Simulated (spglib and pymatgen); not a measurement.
Space group C2/c (No. 15); a = 10.586 Å, b = 18.958 Å, c = 9.022 Å, α = 90.00°, β = 117.61°, γ = 90.00°

| atom | site | symmetry | x | y | z |
|---|---|---|---|---|---|
| K | 4e | 2 | 0.0000 | 0.7384 | 0.2500 |
| K | 4b | -1 | 0.0000 | 0.5000 | 0.0000 |
| K | 4e | 2 | 0.0000 | 0.0045 | 0.7500 |
| Dy | 4e | 2 | 0.0000 | 0.2434 | 0.2500 |
| As | 8f | 1 | 0.2202 | 0.1229 | 0.6005 |
| S | 8f | 1 | 0.2981 | 0.1735 | 0.4390 |
| S | 8f | 1 | 0.0103 | 0.1455 | 0.0241 |
| S | 8f | 1 | 0.2527 | 0.0104 | 0.6259 |
| S | 8f | 1 | 0.1762 | 0.3231 | 0.1559 |

Primitive lattice vectors (Å):
```
 5.2932  -9.4789   0.0000
 5.2932   9.4789   0.0000
-4.1814   0.0000   7.9944
```

Q: Compute the reciprocal basis b1, b2, b3 (a_i·b_j = 2π δ_ij).

A: rows in 1/Å:
```
 0.5935  -0.3314   0.3104
 0.5935   0.3314   0.3104
 0.0000   0.0000   0.7859
```

Zone volume 0.3092 Å⁻³.

Q: How many irreducible k-points remain of a Γ-centred 4×4×4 mesh, with time reversal?

A: 24 of 64.

Structure: Materials Project mp-866661, relaxed with DFT. (spglib and pymatgen; tolerance 0.01 Å.)
